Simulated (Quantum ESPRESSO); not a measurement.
**Zone-centre phonon calculation of InN (P6_3mc, 4 atoms in the cell) at several settings**

```
CELL_PARAMETERS angstrom
      3.58009     0.00000     0.00000
     -1.79005     3.10045     0.00000
      0.00000     0.00000     5.78014
ATOMIC_POSITIONS crystal
  In 0.66667 0.33333 0.50048
  In 0.33333 0.66667 0.00048
  N  0.66667 0.33333 0.87952
  N  0.33333 0.66667 0.37952
```

Base: PBEsol, GBRV 1.5 ultrasoft (PBESOL) pseudopotentials (Quantum ESPRESSO). Its settings: ecutwfc = 40 Ry; ecutrho = 200 Ry; occupations = smearing; smearing = gaussian; degauss = 0.0099958 Ry; potentials = {In: in_pbesol_v1.4.uspp.F.UPF, N: n_pbesol_v1.2.uspp.F.UPF}; K_POINTS = automatic 7 7 4 0 0 0; conv_thr = 1e-10 Ry; mixing_beta = 0.3. Starting volume 16.04 Å³ per atom.

Each line gives the change from the base single point and the result:

- conv_thr: 1e-10 Ry → 7.3e-06 Ry; ph.x.tr2_ph: default → 1e-14; ph.x.fildyn: default → dyn.G; dynmat.x.fildyn: default → dyn.G; dynmat.x.asr: default → crystal: pressure -6.09 GPa; largest force (vector length) 0.004 eV/Å; zone-centre frequencies (cm⁻¹; negative means imaginary) 0, 0, 0, 73, 73, 204, 400, 425, 425, 442, 442, 529.
- K_POINTS: automatic 7 7 4 0 0 0 → automatic 4 4 2 0 0 0; ph.x.tr2_ph: default → 1e-14; ph.x.fildyn: default → dyn.G; dynmat.x.fildyn: default → dyn.G; dynmat.x.asr: default → crystal: pressure -5.61 GPa; largest force (vector length) 0.024 eV/Å; zone-centre frequencies (cm⁻¹; negative means imaginary) 0, 0, 0, 86, 86, 205, 406, 432, 432, 443, 443, 528.
- ecutwfc: 40 Ry → 28 Ry; ecutrho: 200 Ry → 140 Ry; ph.x.tr2_ph: default → 1e-14; ph.x.fildyn: default → dyn.G; dynmat.x.fildyn: default → dyn.G; dynmat.x.asr: default → crystal: pressure -29.31 GPa; largest force (vector length) 0.004 eV/Å; zone-centre frequencies (cm⁻¹; negative means imaginary) 0, 0, 0, 88, 88, 209, 405, 430, 430, 445, 445, 538.

The starting cell comes from a database of computed structures (which also holds hypothetical and non-ambient phases and stackings), without a prior relaxation at this level. Its lattice was rescaled by a random factor within 2.5 % of one. In the base run, with a pressure of about -6 GPa the cell is away from its equilibrium volume at this level. The run gives no clean gap (levels at the Fermi energy touch, overlap or are partly filled at this smearing), which alone does not show that the compound is a metal.

Frequencies and response belong to this unrelaxed cell, and polar modes hold no LO-TO splitting.
